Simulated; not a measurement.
Input and output of a self-consistent single point for LiF (Pm-3m, 2 atoms in the cell) (unnamed code).

Computed with PBE (plane waves, PAW; the unnamed code).

```
CELL_PARAMETERS angstrom
      2.47889     0.00000     0.00000
      0.00000     2.47889     0.00000
      0.00000     0.00000     2.47889
ATOMIC_POSITIONS crystal
  Li 0.00000 0.00000 0.00000
  F  0.50000 0.50000 0.50000
```

Reference input (self-consistent single point, DFT, PBE, plane waves, default PAW files): basis.ecutwfc = 30.9 Ry; kpoints.mp_grid.grid = 13 13 13; hamiltonian.xc = pbe; hamiltonian.pseudopotentials = {kind: paw} (the program's default PAW files); scf.occupations.method = gaussian; scf.occupations.width = 0.01 Ry. This run's input differs from it in these lines:

Input for the unnamed code:
```diff
@@ -12,3 +12,3 @@
 kpoints:
-  mp_grid: { grid: [13, 13, 13] }
+  mp_grid: { grid: [13, 13, 13], shift: [0.5, 0.5, 0.5] }
 hamiltonian:
```

The program printed (abridged):

```
SCF iter   1: F=—  HF=-1015.543301 eV  |F-HF|=—  |Δ(HF+E_count)|=         —  Δρ=8.83e-4  dr2=5.25e-5  ethr=1.77e-3  ⟨swp⟩=5.0  Hψ=4595  notcnv=0
all-band conjugate gradients solve this SCF's bands
preconditioner: auto → none
SCF iter   2: F=—  HF=-1015.543014 eV  |F-HF|=—  |Δ(HF+E_count)|=   2.87e-4  Δρ=8.21e-4  dr2=9.22e-5  ethr=5.25e-7  ⟨swp⟩=2.2  Hψ=1712  notcnv=0
SCF iter   3: F=—  HF=-1015.543027 eV  |F-HF|=—  |Δ(HF+E_count)|=   1.29e-5  Δρ=4.10e-4  dr2=7.72e-6  ethr=5.25e-7  ⟨swp⟩=2.1  Hψ=1041  notcnv=0
SCF iter   4: F=—  HF=-1015.543052 eV  |F-HF|=—  |Δ(HF+E_count)|=   2.59e-5  Δρ=4.90e-4  dr2=2.02e-5  ethr=7.72e-8  ⟨swp⟩=2.0  Hψ=1092  notcnv=0  recentre
SCF iter   5: F=—  HF=-1015.543047 eV  |F-HF|=—  |Δ(HF+E_count)|=   5.71e-6  Δρ=1.40e-4  dr2=1.43e-6  ethr=7.72e-8  ⟨swp⟩=2.3  Hψ=1033  notcnv=0
SCF iter   6: F=—  HF=-1015.543047 eV  |F-HF|=—  |Δ(HF+E_count)|=   1.09e-9  Δρ=4.58e-5  dr2=2.13e-7  ethr=1.43e-8  ⟨swp⟩=2.0  Hψ=1017  notcnv=0
SCF iter   7: F=-1015.543047 eV  HF=-1015.543047 eV  |F-HF|=4.50e-9  |Δ(HF+E_count)|=   6.40e-8  Δρ=7.02e-6  dr2=5.34e-9  ethr=1.00e-9  ⟨swp⟩=4.5  Hψ=2979  notcnv=0
SCF 1 converged in 7 iterations: F = -1015.543047 eV  dr2 = 5.34e-9
Free energy (F): -1015.543047 eV
Internal energy: -1015.543047 eV  (E = F + TS)
E sigma→0 (E₀):  -1015.543047 eV
Fermi energy:    7.161263 eV
--- Forces (eV/Å), atoms counted from 1 ---
  atom   1  Li    -0.00000000     0.00000000    -0.00000000
  atom   2  F      0.00000000    -0.00000000     0.00000000
--- Stress (GPa, compression-positive) ---
        8.036555       0.000000       0.000000
        0.000000       8.036555       0.000000
        0.000000       0.000000       8.036555
  P = ⅓ Tr σ = 8.0366 GPa (80.366 kbar)
  The stress holds the Pulay correction. Without it, at fixed plane waves, as pw.x and ABINIT print it: P = 7.2787 GPa
```

The run converged in 7 iterations. Against the reference run the free energy hardly moves (within 1 meV/atom), the pressure stays at 8.04 GPa and the gap on the mesh goes from 8.347 to 8.496 eV.

The starting cell was generated: these elements placed on a structure prototype, without a prior relaxation; it need not be a known phase or ordering of this composition. The unnamed code's pressure includes its estimate of the finite-basis (Pulay) stress. Without the estimate this run gives 7.28 GPa. Another mesh or the band path of this cell gives a smaller gap, so this value is not converged in the mesh.
